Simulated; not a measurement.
## Residual resistivity of an alloy: Cu(111) with 4 layers of random Cu-Mo, 2x2

How strongly does chemical disorder scatter in Cu(111) with 4 layers of random Cu-Mo, 2x2?

Main program and level: unnamed code; plane-wave DFT, PBE, PAW files; ballistic transport by layer matching (Landauer), zero bias; PAW set soft_1.

## 1. The starting structure

The cell holds 40 atoms: 32 Cu and 8 Mo. Its edges and angles: a = 5.112 Å, b = 5.112 Å, c = 20.923 Å, α = 93.5°, β = 86.5°, γ = 120.0°. It derives from Cu. Regions: lead, 24 atoms (24 Cu); scattering region, 16 atoms (8 Mo and 8 Cu). The structure is stacked along c, and the current runs across the ab planes.

## 2. With 4 alloy layers

In 4 layers a share of 0.5 of the sites is given to Mo at random. The layers about the cell's end stay perfect and serve as the lead. Disorder leaves little or no symmetry, which makes such runs dear. Energies from -0.05 to 0.05 eV in steps of 0.05 eV are too few for the program's thermal sum, so it prints no conductance; for a metal the transmission near the Fermi level serves, at a fraction of the cost.

input.yaml reads:

```yaml
crystal:
  lattice:
    - [5.1123254594, 0.0, 0.0]
    - [-2.5561627297, 4.4274037203, 0.0]
    - [1.2780813649, -0.73790062, 20.8709812911]
  atoms:
    - { symbol: Cu, position: [0.9916666667, 0.0083333333, 0.05] }
    - { symbol: Cu, position: [0.9916666667, 0.5083333333, 0.05] }
    - { symbol: Cu, position: [0.4916666667, 0.0083333333, 0.05] }
    - { symbol: Cu, position: [0.4916666667, 0.5083333333, 0.05] }
    - { symbol: Cu, position: [0.1416666667, 0.3583333333, 0.15] }
    - { symbol: Cu, position: [0.1416666667, 0.8583333333, 0.15] }
    - { symbol: Cu, position: [0.6416666667, 0.3583333333, 0.15] }
    - { symbol: Cu, position: [0.6416666667, 0.8583333333, 0.15] }
    - { symbol: Cu, position: [0.2916666667, 0.2083333333, 0.25] }
    - { symbol: Cu, position: [0.2916666667, 0.7083333333, 0.25] }
    - { symbol: Cu, position: [0.7916666667, 0.2083333333, 0.25] }
    - { symbol: Cu, position: [0.7916666667, 0.7083333333, 0.25] }
    - { symbol: Mo, position: [0.9416666667, 0.0583333333, 0.35] }
    - { symbol: Cu, position: [0.9416666667, 0.5583333333, 0.35] }
    - { symbol: Cu, position: [0.4416666667, 0.0583333333, 0.35] }
    - { symbol: Cu, position: [0.4416666667, 0.5583333333, 0.35] }
    - { symbol: Mo, position: [0.0916666667, 0.4083333333, 0.45] }
    - { symbol: Cu, position: [0.0916666667, 0.9083333333, 0.45] }
    - { symbol: Mo, position: [0.5916666667, 0.4083333333, 0.45] }
    - { symbol: Mo, position: [0.5916666667, 0.9083333333, 0.45] }
    - { symbol: Mo, position: [0.2416666667, 0.2583333333, 0.55] }
    - { symbol: Cu, position: [0.2416666667, 0.7583333333, 0.55] }
    - { symbol: Cu, position: [0.7416666667, 0.2583333333, 0.55] }
    - { symbol: Cu, position: [0.7416666667, 0.7583333333, 0.55] }
    - { symbol: Mo, position: [0.8916666667, 0.1083333333, 0.65] }
    - { symbol: Mo, position: [0.8916666667, 0.6083333333, 0.65] }
    - { symbol: Cu, position: [0.3916666667, 0.1083333333, 0.65] }
    - { symbol: Mo, position: [0.3916666667, 0.6083333333, 0.65] }
    - { symbol: Cu, position: [0.0416666667, 0.4583333333, 0.75] }
    - { symbol: Cu, position: [0.0416666667, 0.9583333333, 0.75] }
    - { symbol: Cu, position: [0.5416666667, 0.4583333333, 0.75] }
    - { symbol: Cu, position: [0.5416666667, 0.9583333333, 0.75] }
    - { symbol: Cu, position: [0.1916666667, 0.3083333333, 0.85] }
    - { symbol: Cu, position: [0.1916666667, 0.8083333333, 0.85] }
    - { symbol: Cu, position: [0.6916666667, 0.3083333333, 0.85] }
    - { symbol: Cu, position: [0.6916666667, 0.8083333333, 0.85] }
    - { symbol: Cu, position: [0.8416666667, 0.1583333333, 0.95] }
    - { symbol: Cu, position: [0.8416666667, 0.6583333333, 0.95] }
    - { symbol: Cu, position: [0.3416666667, 0.1583333333, 0.95] }
    - { symbol: Cu, position: [0.3416666667, 0.6583333333, 0.95] }
kpoints:
  mp_grid: { grid: [5, 5, 1] }
hamiltonian:
  xc: pbe
  pseudopotentials: { kind: paw, paw: { folder: soft_1 } }
scf:
  occupations: { method: fermi_dirac, width: 0.1 }
output:
  transmission:
    leads: [[0, 4]]
    kmesh: [10, 10]
    e_range: [-0.05, 0.05]
    de: 0.05
  write_potential: true
  write_density: true
  volumetric_format: npy
```

Run with:

```
$ dft run input.yaml --threads 4 --pin off --max-ram 15360MiB --backend cpu --events-out ev --progress --plain --runs-dir out
```

Numbers of over 12 decimals in the logs are rounded to 6 here.

What it wrote:

```text
Engine: dft, x86_64-unknown-linux-gnu
Pseudopotentials: kind: paw
Pseudopotential: Cu, paw, valence charge 19, recommended cutoff 420 eV (normal), soft_1/Cu.paw
Pseudopotential: Mo, paw, valence charge 14, recommended cutoff 420 eV (normal), soft_1/Mo.paw
Functional definition: PBE
  parameter kappa = 0.804
  parameter beta = 0.066725
  exchange = pbe_x(kappa = kappa, mu = beta*pi^2/3)
  correlation = pbe_c(beta = beta)
Crystal: 40 atoms, lattice volume = 472.401 Å³
Basis set: ecut = 420 eV, 9295 PW (Γ)
Bands: 432, of which v1, the nominal top of the filled ones, is band 360 counted from 1 (359 counted from 0)
Symmetry: 1 space group operations
Space group: P1 (ITA 1), of the structure as read, at distance tolerance 7.8e-5 Å
k-points: 13 of 25 (time reversal used)
Non-local potential: Cu, projectors of the file, l = 0: 3, l = 1: 2, l = 2: 3, l = 3: 1
Non-local potential: Mo, projectors of the file, l = 0: 3, l = 1: 2, l = 2: 2, l = 3: 1
PAW form: soft (Blöchl's): semilocal exchange-correlation on the pseudo side does not see the compensation charge
PAW one-centre angular grid: Cu, 590 points (default); XC on 64 Gauss nodes
PAW one-centre angular grid: Mo, 590 points (default); XC on 64 Gauss nodes
Initial density: superposition of atomic densities (chi_scale 0.1, normalization cell, long waves of neutral atoms (reshape's long-wave potential 5.87 eV rms, cloud 2.86 Å wide))
Initial wavefunctions: pseudopotential atomic-orbital guess
Functional: x = pbe(κ = 0.804, μ = 0.219515), c = pbe(β = 0.066725)
SCF iter   1: F=—  HF=-251678.434363 eV  |F-HF|=—  |Δ(HF+E_count)|=         —  Δρ=2.63e-1  dr2=3.63e2  ethr=3.10e-3  ⟨swp⟩=4.0  Hψ=16464  notcnv=0  defer=151
preconditioner: auto → Kerker (q_TF=auto, 2.927 Å⁻¹)  [metal: Δε(μ)=0.007 eV  Ē_g=11.120 eV  σ=0.100 eV  W_gap=0.02  n_scr=212 (ndim 8)  ℏωp=36.1 eV  f_vac=0.000  D(μ)=24.99/eV (n_scr^D=250)]
SCF iter   2: F=—  HF=-251651.541417 eV  |F-HF|=—  |Δ(HF+E_count)|=    2.69e1  Δρ=7.89e-2  dr2=8.93e1  ethr=3.10e-3  ⟨swp⟩=2.0  Hψ=11145  notcnv=0  defer=516
SCF iter   3: F=—  HF=-251646.195700 eV  |F-HF|=—  |Δ(HF+E_count)|=    5.35e0  Δρ=5.11e-2  dr2=4.44e1  ethr=3.10e-3  ⟨swp⟩=2.0  Hψ=6755  notcnv=0  defer=527
SCF iter   4: F=—  HF=-251644.591964 eV  |F-HF|=—  |Δ(HF+E_count)|=    1.60e0  Δρ=1.05e-2  dr2=1.21e1  ethr=3.10e-3  ⟨swp⟩=2.0  Hψ=5709  notcnv=0  defer=527
SCF iter   5: F=—  HF=-251644.932040 eV  |F-HF|=—  |Δ(HF+E_count)|=   3.40e-1  Δρ=2.05e-2  dr2=1.40e0  ethr=1.68e-3  ⟨swp⟩=2.0  Hψ=6748  notcnv=0  defer=538
SCF iter   6: F=—  HF=-251644.703641 eV  |F-HF|=—  |Δ(HF+E_count)|=   2.28e-1  Δρ=1.92e-3  dr2=2.22e-1  ethr=1.94e-4  ⟨swp⟩=2.0  Hψ=10115  notcnv=0  defer=538
SCF iter   7: F=—  HF=-251644.738470 eV  |F-HF|=—  |Δ(HF+E_count)|=   3.48e-2  Δρ=2.51e-3  dr2=1.26e-1  ethr=3.08e-5  ⟨swp⟩=2.2  Hψ=6495  notcnv=0  defer=538
SCF iter   8: F=—  HF=-251644.736646 eV  |F-HF|=—  |Δ(HF+E_count)|=   1.82e-3  Δρ=1.19e-3  dr2=1.95e-2  ethr=1.76e-5  ⟨swp⟩=1.0  Hψ=5078  notcnv=0  defer=538
SCF iter   9: F=—  HF=-251644.735990 eV  |F-HF|=—  |Δ(HF+E_count)|=   6.56e-4  Δρ=3.67e-4  dr2=9.36e-4  ethr=2.71e-6  ⟨swp⟩=1.1  Hψ=5399  notcnv=0  defer=535
SCF iter  10: F=—  HF=-251644.735941 eV  |F-HF|=—  |Δ(HF+E_count)|=   4.94e-5  Δρ=8.09e-5  dr2=1.73e-4  ethr=1.30e-7  ⟨swp⟩=2.1  Hψ=7224  notcnv=0  defer=535
SCF iter  11: F=—  HF=-251644.735951 eV  |F-HF|=—  |Δ(HF+E_count)|=   9.91e-6  Δρ=3.43e-5  dr2=1.57e-5  ethr=2.41e-8  ⟨swp⟩=2.2  Hψ=7412  notcnv=0  defer=535
SCF iter  12: F=—  HF=-251644.735867 eV  |F-HF|=—  |Δ(HF+E_count)|=   8.36e-5  Δρ=3.19e-5  dr2=7.86e-6  ethr=2.18e-9  ⟨swp⟩=2.0  Hψ=9767  notcnv=0  defer=532
SCF iter  13: F=—  HF=-251644.735867 eV  |F-HF|=—  |Δ(HF+E_count)|=   5.91e-7  Δρ=2.24e-5  dr2=2.71e-6  ethr=1.09e-9  ⟨swp⟩=2.0  Hψ=9347  notcnv=0  defer=532
SCF iter  14: F=—  HF=-251644.735867 eV  |F-HF|=—  |Δ(HF+E_count)|=   3.69e-8  Δρ=4.58e-6  dr2=4.42e-7  ethr=3.77e-10  ⟨swp⟩=2.0  Hψ=7338  notcnv=0  defer=532
SCF iter  15: F=—  HF=-251644.735867 eV  |F-HF|=—  |Δ(HF+E_count)|=   4.37e-8  Δρ=1.99e-6  dr2=1.20e-7  ethr=1.39e-11  ⟨swp⟩=7.1  Hψ=17447  notcnv=0
SCF iter  16: F=-251644.735867 eV  HF=-251644.735867 eV  |F-HF|=6.43e-8  |Δ(HF+E_count)|=   1.60e-9  Δρ=2.51e-6  dr2=5.43e-8  ethr=1.39e-11  ⟨swp⟩=2.0  Hψ=10347  notcnv=0
SCF 1 converged in 16 iterations: F = -251644.735867 eV  dr2 = 5.43e-8
  greatest PAW one-centre occupation: 1.000 electrons in one spin orbital (limit 2), on the Cu atom at site 35 (counted from 0), in its partial waves of l = 0
transmission: 168 of 1664 steps passed
transmission: 333 of 1664 steps passed
[...]
transmission: 1664 of 1664 steps passed
SCF converged after 16 iterations
Free energy (F): -251644.735867 eV
Harris-Foulkes:  -251644.735867 eV  (|F-HF|=6.43e-8)
Internal energy: -251644.088874 eV  (E = F + TS)
E sigma→0 (E₀):  -251644.412370 eV
Entropy (-TS):   -0.646993 eV (-16.175 meV/atom)
Fermi energy:    18.891360 eV
--- Per-component energies (eV) ---
  E_band       = -11027.123362
  E_kinetic    = 11855.180783
  E_local      = -158564.920448  (includes V_loc(G=0)·N_el)
  E_nonlocal   = 29618.638650
  E_hartree    = 67834.631020
  E_xc         = -3655.287491
  E_vxc        = -4659.328840  (∫ρ·V_xc dr)
  E_paw        = -83744.051158  (= ΣΔE_a)
  E_vpaw       = -24945.975855  (= ΣTr[D̂ρ^β])
  E_aug_tail   = 0.033047  (compensation charges beyond the density's cutoff)
  E_ewald      = -114988.313277
  E_smearing   = -0.646993  (= −TS)
  E_closure    = -0.000000  (closes the sum)
  Σ components = -251644.735867   (vs F -251644.735867, Δ=0.00e0)
--- Band table (eV; the first three rows and the last of 13) ---
  k-point 0: bands = [... 356 lower, 18.9486, 19.0450, 19.0768, 19.2017, 19.2875, 19.4300, 19.5580, 19.6239, ... 68 higher]
  k-point 1: bands = [... 356 lower, 18.7142, 18.7714, 18.8587, 18.8898, 19.0346, 19.1487, 19.2265, 19.3446, ... 68 higher]
  k-point 2: bands = [... 356 lower, 18.5666, 18.6376, 18.6738, 18.7109, 18.8300, 18.9080, 19.0067, 19.1217, ... 68 higher]
  k-point 12: bands = [... 356 lower, 18.5296, 18.6466, 18.7466, 18.8970, 19.0186, 19.0508, 19.1654, 19.3008, ... 68 higher]
--- Transmission ---
  basis      : 199 plane waves across, 32 finite elements along
  points     : 52, standing for a mesh of 10 x 10
  energies   : 3 from -0.050000 to 0.050000 eV about the Fermi level, 0.050000 eV apart; the leads are filled to 0.000000 eV, and channels, transmission and decay are at 0.000000 eV
  crystal 0  : Cu4, at the sites [0, 4], period 2.0871 Å, over 12.52 Å; its Hamiltonian steps by up to 25.4 meV: too much for a lead, lay more layers or, if its atoms are ordered, name the step of that order
    offset         : up to 0.0000 Å between an atom of the period and one for which it stands
    channels       : 3.210000e0 a spin
    conductance    : none, the energies end too early or step too widely for 300 K: set another output.transmission.e_range or a lower de, or, where they end at an eighth of basis.ecutwfc, a higher one
  junction   : crystal 0 to crystal 0, 0.70 to 19.48 Å
    transmission   : 1.210039e0 a spin
    conductance    : none, the energies end too early or step too widely for 300 K: set another output.transmission.e_range or a lower de, or, where they end at an eighth of basis.ecutwfc, a higher one
```

Run time: 4.3 min. Hardware: 4 threads of Intel Xeon Platinum 8488C (Sapphire Rapids), shared host; peak memory 4.8 GiB.

Reading the cycles: dr2 is the Hartree energy of the density residual (eV), the measure of convergence; HF is the Harris–Foulkes estimate of the energy, which meets the free energy F at convergence.

This step gave:

| Item | Value |
| --- | --- |
| free energy | -251644.7359 eV |
| energy at zero smearing | -251644.4124 eV |
| Fermi energy | 18.89 eV |
| cell area | 22.63 Å² |
| transmission per spin nearest the Fermi level | 1.210 |
| open channels per spin nearest the Fermi level | 3.21 |
| step of the lead's potential | 25.4 meV |

Per spin. Transmission, zone mean against energy, zero at the Fermi level:

| energy (eV) | transmission, zone mean |
| --- | --- |
| -0.0500 | 1.23 |
| 0.0000 | 1.21 |
| 0.0500 | 1.17 |

Per spin. The open channels, zone mean, lead stays at 3.21 for energy from -0.05 to 0.05 eV.

Transmission over k1 and k2. At 0.0000 eV from the Fermi level.

Ten even steps from '0' (0.51) to '9' (1.87):
```
4750352532
0431254453
2038554465
5657567465
7679767976
5564765756
2564455830
0354452134
4235253057
7696575696
```
Columns: k1 (b1) from -0.5 to 0.4; rows upwards: k2 (b2) from -0.5 to 0.4.

Open channels over k1 and k2. At 0.0000 eV from the Fermi level.

Ten even steps from '0' (3.00) to '9' (4.00):
```
0900090000
0090090000
0009090000
0000000000
9999000999
0000000000
0000090900
0000090090
0000090009
9000090000
```
Columns: k1 (b1) from -0.5 to 0.4; rows upwards: k2 (b2) from -0.5 to 0.4.

Over the solved energies the transmission per spin lies between 1.17 and 1.23, out of 3.21 channels of the lead on average (up to 3.21). The log calls the step of a lead's potential too much.

## 3. With 8 alloy layers

In 8 layers a share of 0.5 of the sites is given to Mo at random. A fresh draw is used; the growth of the resistance with length is what counts.

System of this step: Cu(111) with 8 layers of random Cu-Mo, 2x2. The cell holds 56 atoms: 40 Cu and 16 Mo. Cell: a = 5.112 Å, b = 5.112 Å, c = 29.257 Å, α = 87.5°, β = 92.5°, γ = 120.0°. It derives from Cu. Regions: lead, 24 atoms (24 Cu); scattering region, 32 atoms (16 Cu and 16 Mo). The structure is stacked along c, and the current runs across the ab planes.

input.yaml reads:

```yaml
crystal:
  lattice:
    - [5.1123254594, 0.0, 0.0]
    - [-2.5561627297, 4.4274037203, 0.0]
    - [-1.2780813649, 0.73790062, 29.2193738075]
  atoms:
    - { symbol: Cu, position: [0.005952381, 0.994047619, 0.0357142857] }
    - { symbol: Cu, position: [0.005952381, 0.494047619, 0.0357142857] }
    - { symbol: Cu, position: [0.505952381, 0.994047619, 0.0357142857] }
    - { symbol: Cu, position: [0.505952381, 0.494047619, 0.0357142857] }
    - { symbol: Cu, position: [0.1845238095, 0.3154761905, 0.1071428571] }
    - { symbol: Cu, position: [0.1845238095, 0.8154761905, 0.1071428571] }
    - { symbol: Cu, position: [0.6845238095, 0.3154761905, 0.1071428571] }
    - { symbol: Cu, position: [0.6845238095, 0.8154761905, 0.1071428571] }
    - { symbol: Cu, position: [0.3630952381, 0.1369047619, 0.1785714286] }
    - { symbol: Cu, position: [0.3630952381, 0.6369047619, 0.1785714286] }
    - { symbol: Cu, position: [0.8630952381, 0.1369047619, 0.1785714286] }
    - { symbol: Cu, position: [0.8630952381, 0.6369047619, 0.1785714286] }
    - { symbol: Cu, position: [0.0416666667, 0.9583333333, 0.25] }
    - { symbol: Cu, position: [0.0416666667, 0.4583333333, 0.25] }
    - { symbol: Cu, position: [0.5416666667, 0.9583333333, 0.25] }
    - { symbol: Mo, position: [0.5416666667, 0.4583333333, 0.25] }
    - { symbol: Mo, position: [0.2202380952, 0.2797619048, 0.3214285714] }
    - { symbol: Cu, position: [0.2202380952, 0.7797619048, 0.3214285714] }
    - { symbol: Mo, position: [0.7202380952, 0.2797619048, 0.3214285714] }
    - { symbol: Cu, position: [0.7202380952, 0.7797619048, 0.3214285714] }
    - { symbol: Mo, position: [0.3988095238, 0.1011904762, 0.3928571429] }
    - { symbol: Mo, position: [0.3988095238, 0.6011904762, 0.3928571429] }
    - { symbol: Cu, position: [0.8988095238, 0.1011904762, 0.3928571429] }
    - { symbol: Mo, position: [0.8988095238, 0.6011904762, 0.3928571429] }
    - { symbol: Cu, position: [0.0773809524, 0.9226190476, 0.4642857143] }
    - { symbol: Cu, position: [0.0773809524, 0.4226190476, 0.4642857143] }
    - { symbol: Cu, position: [0.5773809524, 0.9226190476, 0.4642857143] }
    - { symbol: Mo, position: [0.5773809524, 0.4226190476, 0.4642857143] }
    - { symbol: Mo, position: [0.255952381, 0.244047619, 0.5357142857] }
    - { symbol: Mo, position: [0.255952381, 0.744047619, 0.5357142857] }
    - { symbol: Mo, position: [0.755952381, 0.244047619, 0.5357142857] }
    - { symbol: Mo, position: [0.755952381, 0.744047619, 0.5357142857] }
    - { symbol: Cu, position: [0.4345238095, 0.0654761905, 0.6071428571] }
    - { symbol: Cu, position: [0.4345238095, 0.5654761905, 0.6071428571] }
    - { symbol: Mo, position: [0.9345238095, 0.0654761905, 0.6071428571] }
    - { symbol: Mo, position: [0.9345238095, 0.5654761905, 0.6071428571] }
    - { symbol: Mo, position: [0.1130952381, 0.8869047619, 0.6785714286] }
    - { symbol: Cu, position: [0.1130952381, 0.3869047619, 0.6785714286] }
    - { symbol: Cu, position: [0.6130952381, 0.8869047619, 0.6785714286] }
    - { symbol: Cu, position: [0.6130952381, 0.3869047619, 0.6785714286] }
    - { symbol: Cu, position: [0.2916666667, 0.2083333333, 0.75] }
    - { symbol: Cu, position: [0.2916666667, 0.7083333333, 0.75] }
    - { symbol: Mo, position: [0.7916666667, 0.2083333333, 0.75] }
    - { symbol: Mo, position: [0.7916666667, 0.7083333333, 0.75] }
    - { symbol: Cu, position: [0.4702380952, 0.0297619048, 0.8214285714] }
    - { symbol: Cu, position: [0.4702380952, 0.5297619048, 0.8214285714] }
    - { symbol: Cu, position: [0.9702380952, 0.0297619048, 0.8214285714] }
    - { symbol: Cu, position: [0.9702380952, 0.5297619048, 0.8214285714] }
    - { symbol: Cu, position: [0.1488095238, 0.8511904762, 0.8928571429] }
    - { symbol: Cu, position: [0.1488095238, 0.3511904762, 0.8928571429] }
    - { symbol: Cu, position: [0.6488095238, 0.8511904762, 0.8928571429] }
    - { symbol: Cu, position: [0.6488095238, 0.3511904762, 0.8928571429] }
    - { symbol: Cu, position: [0.3273809524, 0.1726190476, 0.9642857143] }
    - { symbol: Cu, position: [0.3273809524, 0.6726190476, 0.9642857143] }
    - { symbol: Cu, position: [0.8273809524, 0.1726190476, 0.9642857143] }
    - { symbol: Cu, position: [0.8273809524, 0.6726190476, 0.9642857143] }
kpoints:
  mp_grid: { grid: [5, 5, 1] }
hamiltonian:
  xc: pbe
  pseudopotentials: { kind: paw, paw: { folder: soft_1 } }
scf:
  occupations: { method: fermi_dirac, width: 0.1 }
output:
  transmission:
    leads: [[0, 4]]
    kmesh: [10, 10]
    e_range: [-0.05, 0.05]
    de: 0.05
  write_potential: true
  write_density: true
  volumetric_format: npy
```

What it wrote:

```text
[...]
Crystal: 56 atoms, lattice volume = 661.361 Å³
Basis set: ecut = 420 eV, 12983 PW (Γ)
Bands: 591, of which v1, the nominal top of the filled ones, is band 492 counted from 1 (491 counted from 0)
Symmetry: 1 space group operations
[...]
k-points: 13 of 25 (time reversal used)
[...]
SCF iter   1: F=—  HF=-344333.233454 eV  |F-HF|=—  |Δ(HF+E_count)|=         —  Δρ=2.78e-1  dr2=2.05e3  ethr=3.10e-3  ⟨swp⟩=4.1  Hψ=22533  notcnv=0  defer=233
[...]
SCF iter  17: F=-344283.431017 eV  HF=-344283.431017 eV  |F-HF|=7.97e-8  |Δ(HF+E_count)|=   4.04e-8  Δρ=1.80e-6  dr2=7.98e-8  ethr=1.02e-11  ⟨swp⟩=7.7  Hψ=23628  notcnv=0
SCF 1 converged in 17 iterations: F = -344283.431017 eV  dr2 = 7.98e-8
[...]
transmission: 250 of 2496 steps passed
transmission: 502 of 2496 steps passed
[...]
transmission: 2496 of 2496 steps passed
SCF converged after 17 iterations
Free energy (F): -344283.431017 eV
[...]
Internal energy: -344282.406046 eV  (E = F + TS)
E sigma→0 (E₀):  -344282.918532 eV
Entropy (-TS):   -1.024971 eV (-18.303 meV/atom)
Fermi energy:    19.942165 eV
[...]
--- Band table (eV; the first three rows and the last of 13) ---
  k-point 0: bands = [... 488 lower, 20.1204, 20.1929, 20.2272, 20.2717, 20.2880, 20.4059, 20.4883, 20.6000, ... 95 higher]
  k-point 1: bands = [... 488 lower, 19.8568, 19.9053, 19.9612, 20.0861, 20.1417, 20.1733, 20.2296, 20.2859, ... 95 higher]
  k-point 2: bands = [... 488 lower, 19.6657, 19.6967, 19.7543, 19.7915, 19.8366, 19.8877, 19.9971, 20.0560, ... 95 higher]
  k-point 12: bands = [... 488 lower, 19.7711, 19.8010, 19.9001, 19.9103, 20.0190, 20.0624, 20.1505, 20.2256, ... 95 higher]
--- Transmission ---
  basis      : 199 plane waves across, 48 finite elements along
  points     : 52, standing for a mesh of 10 x 10
[...]
channels       : 3.210000e0 a spin
[...]
junction   : crystal 0 to crystal 0, 0.70 to 27.83 Å
    transmission   : 8.887483e-1 a spin
[...]
```

It took 8.4 min on 4 threads; peak memory 7.9 GiB.

This step gave:

```
free energy                                   : -344283.4310 eV
energy at zero smearing                       : -344282.9185 eV
Fermi energy                                  : 19.94 eV
transmission per spin nearest the Fermi level : 0.8887
step of the lead's potential                  : 28.5 meV
```

Per spin. The transmission, zone mean by energy, zero at the Fermi level:

| energy (eV) | transmission, zone mean |
| --- | --- |
| -0.0500 | 0.855 |
| 0.0000 | 0.889 |
| 0.0500 | 0.816 |

Over the solved energies the transmission per spin lies between 0.816 and 0.889, out of 3.21 channels of the lead on average (up to 3.21). The log calls the step of a lead's potential too much.

(Continued in part 2 of 2.)

[Logs are printed without paths, hosts, clocks, repeated set-up lines and the standing remarks that a program may print on its own settings, such as how far it seeks lower states.]

[Hosts, paths, dates, database ids (printed as entryN), source tags and the programs' standing remarks are cut or masked in the printed files.]
